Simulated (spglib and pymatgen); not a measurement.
Space group Pnma (No. 62); a = 5.4850 Å, b = 7.4571 Å, c = 5.1348 Å, α = β = γ = 90.00°

```
atom  site  symmetry       x       y       z
----  ----  --------  ------  ------  ------
Lu      4c       .m.  0.0735  0.2500  0.9775
Cr      4b        -1  0.0000  0.0000  0.5000
O       4c       .m.  0.4533  0.2500  0.1235
O       8d         1  0.1935  0.5624  0.1875
```

**Question.** Expand the sites to the full conventional cell.

**Answer.** 20 atoms, in fractional coordinates:

| atom | x | y | z |
|---|---|---|---|
| Lu | 0.0735 | 0.2500 | 0.9775 |
| Lu | 0.4265 | 0.7500 | 0.4775 |
| Lu | 0.5735 | 0.2500 | 0.5225 |
| Lu | 0.9265 | 0.7500 | 0.0225 |
| Cr | 0.0000 | 0.0000 | 0.5000 |
| Cr | 0.0000 | 0.5000 | 0.5000 |
| Cr | 0.5000 | 0.0000 | 0.0000 |
| Cr | 0.5000 | 0.5000 | 0.0000 |
| O | 0.0467 | 0.7500 | 0.6235 |
| O | 0.4533 | 0.2500 | 0.1235 |
| O | 0.5467 | 0.7500 | 0.8765 |
| O | 0.9533 | 0.2500 | 0.3765 |
| O | 0.1935 | 0.5624 | 0.1875 |
| O | 0.1935 | 0.9376 | 0.1875 |
| O | 0.3065 | 0.0624 | 0.6875 |
| O | 0.3065 | 0.4376 | 0.6875 |
| O | 0.6935 | 0.5624 | 0.3125 |
| O | 0.6935 | 0.9376 | 0.3125 |
| O | 0.8065 | 0.0624 | 0.8125 |
| O | 0.8065 | 0.4376 | 0.8125 |

The structure is the DFT-relaxed one (GGA, GGA+U or r2SCAN) of Materials Project entry mp-755471. Worked out with spglib and pymatgen to 0.01 Å.
